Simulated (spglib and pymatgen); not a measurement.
## ErSCl structure problem

```cif
data_Cl2Er2S2
_chemical_formula_sum 'Er2 S2 Cl2'
_space_group_name_H-M_alt 'Pmmn :1'
_space_group_IT_number 59
_space_group_name_Hall 'P 2 2ab -1ab'
_cell_length_a 3.93669
_cell_length_b 5.30902
_cell_length_c 7.84007
_cell_angle_alpha 90.000
_cell_angle_beta 90.000
_cell_angle_gamma 90.000
loop_
_space_group_symop_operation_xyz
  'x, y, z'
  '-x, -y, z'
  'x+1/2, -y+1/2, -z'
  '-x+1/2, y+1/2, -z'
  '-x+1/2, -y+1/2, -z'
  'x+1/2, y+1/2, -z'
  '-x, y, z'
  'x, -y, z'
loop_
_atom_site_label
_atom_site_type_symbol
_atom_site_symmetry_multiplicity
_atom_site_Wyckoff_symbol
_atom_site_fract_x
_atom_site_fract_y
_atom_site_fract_z
_atom_site_occupancy
Er1 Er 2 a 0.00000 0.00000 0.14506 1
S1 S 2 b 0.00000 0.50000 0.09368 1
Cl1 Cl 2 b 0.50000 0.00000 0.36762 1
```

List the strongest reflections for Ag Kα radiation (λ = 0.560885 Å).

Simulated powder pattern, Ag Kα, λ = 0.560885 Å (kinematic, ideal powder, no thermal factors, no anomalous dispersion; the 30 strongest lines at most, above 1 %, up to 2θ = 30°):

```
2θ (°)  I/Imax (%)          hkl
------  ----------  -----------
4.10           100        (001)
7.32            99        (011)
9.14            46        (101)
10.18           21        (110)
10.20           20        (012)
10.97           38        (111)
11.59           89        (102)
12.13           43        (020)
12.32           13        (003)
12.81           15        (021)
15.21           27        (121)
16.00           46        (113)
16.38           19        (200)
16.45           14        (004)
16.81           65        (122)
17.32           11        (023)
17.96           21        (211)
18.70          9.5        (031)
19.34          9.4        (212)
20.43           27  (220)+(131)
20.49           15        (024)
21.50           13        (015)
23.30           10        (204)
23.57           15        (133)
23.93          8.6        (223)
26.05          8.8        (302)
26.35           14        (224)
27.09           16        (142)
27.15           12        (215)
28.83           13        (322)
```

The structure is the DFT-relaxed one (GGA, GGA+U or r2SCAN) of Materials Project entry mp-27616. Analysis: spglib and pymatgen, 0.01 Å.
